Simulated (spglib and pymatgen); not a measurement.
Total pair distribution g(r) of the ideal crystal, all pairs weighted alike, broadened by a Gaussian of σ = 0.08 Å:

```
r (Å) | g(r)
      2.0 |  0.00
      2.1 |  0.01
      2.2 | # 0.10
      2.3 | ### 0.39
      2.4 | ##### 0.76
      2.5 | ################## 2.83
      2.6 | ############################## 4.62
      2.7 | #################### 3.11
      2.8 | ########## 1.59
      2.9 | ### 0.47
      3.0 |  0.04
      3.1 |  0.04
      3.2 | ## 0.38
      3.3 | ##### 0.84
      3.4 | ###### 0.97
      3.5 | ######## 1.20
      3.6 | ######### 1.35
      3.7 | ########### 1.68
      3.8 | ####### 1.12
      3.9 | ### 0.43
      4.0 | ## 0.31
      4.1 | ## 0.32
      4.2 | #### 0.55
      4.3 | ##### 0.71
      4.4 | ##### 0.76
      4.5 | ############ 1.83
      4.6 | ################# 2.66
      4.7 | ############ 1.85
      4.8 | ###### 0.89
      4.9 | #### 0.64
      5.0 | ##### 0.80
      5.1 | ###### 0.91
      5.2 | ###### 0.90
      5.3 | #### 0.66
      5.4 | ##### 0.70
      5.5 | ###### 0.85
      5.6 | ### 0.50
      5.7 | ### 0.44
      5.8 | ###### 0.92
      5.9 | ######## 1.23
      6.0 | ######## 1.20
```

Task: Which structure gives this pair distribution?
A. Ho(Mo3Se4)2, R-3, hexagonal axes (No. 148), a = b = 9.5323 Å, c = 11.8765 Å, α = β = 90.00°, γ = 120.00°
B. CuSeO3, Pnma (No. 62), a = 6.1516 Å, b = 7.3068 Å, c = 5.4768 Å, α = β = γ = 90.00°
C. In(MoSe)3, P6₃/m (No. 176), a = b = 9.7507 Å, c = 4.5161 Å, α = β = 90.00°, γ = 120.00°
D. Cu(Mo3Se4)2, R-3, hexagonal axes (No. 148), a = b = 9.7987 Å, c = 11.0455 Å, α = β = 90.00°, γ = 120.00°

Result: D, Cu(Mo3Se4)2, R-3, hexagonal axes (No. 148), a = b = 9.7987 Å, c = 11.0455 Å, α = β = 90.00°, γ = 120.00°

Other candidates: Ho(Mo3Se4)2, DFT-relaxed, Materials Project mp-1104260; In(MoSe)3, DFT-relaxed, Materials Project mp-1104518; CuSeO3, DFT-relaxed, Materials Project mp-22414.

The structure is the DFT-relaxed one (GGA, GGA+U or r2SCAN) of Materials Project entry mp-1104894. (spglib and pymatgen; tolerance 0.01 Å.)
